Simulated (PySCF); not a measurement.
Gas-phase reaction: Cu + H → CuH

Method: PySCF energies (xtb for GFN2) plus ideal-gas RRHO corrections (1 bar). † marks an energy on the PBE0/def2-TZVP geometry and frequencies; other levels use their own. MP2 and CCSD(T) freeze the core. 6-31G* has spherical d functions here. Open shells (unrestricted): Cu (multiplicity 2), H (multiplicity 2); the rest are closed-shell singlets. GFN2 has no spin-polarisation term. B3LYP is the form with VWN-RPA correlation. Cu: all electrons, no relativistic terms. MP2 isn't extrapolated to the basis-set limit. CCSD(T) isn't extrapolated to the basis-set limit. Warning, large T1 diagnostic: CuH (CCSD(T)/def2-TZVPP†).

| level | ΔH°(298 K), kJ |
|---|---|
| B3LYP/6-31G* | -258 |
| B3LYP/def2-TZVP† | [?] |
| CCSD(T)/def2-TZVPP† | [?] |
| GFN2-xTB | -656 |
| MP2/def2-SVP† | [?] |
| PBE/def2-TZVP† | -257 |
| r2SCAN/def2-TZVP† | -259 |
| LDA/def2-TZVP† | [?] |
| ωB97M-V/def2-TZVP† | -260 |
| ωB97X-V/def2-TZVP† | -252 |

### Question
Complete the blanks.

### Answer

- B3LYP/def2-TZVP†, ΔH°(298 K), kJ: -250
- CCSD(T)/def2-TZVPP†, ΔH°(298 K), kJ: -252
- MP2/def2-SVP†, ΔH°(298 K), kJ: -226
- LDA/def2-TZVP†, ΔH°(298 K), kJ: -303
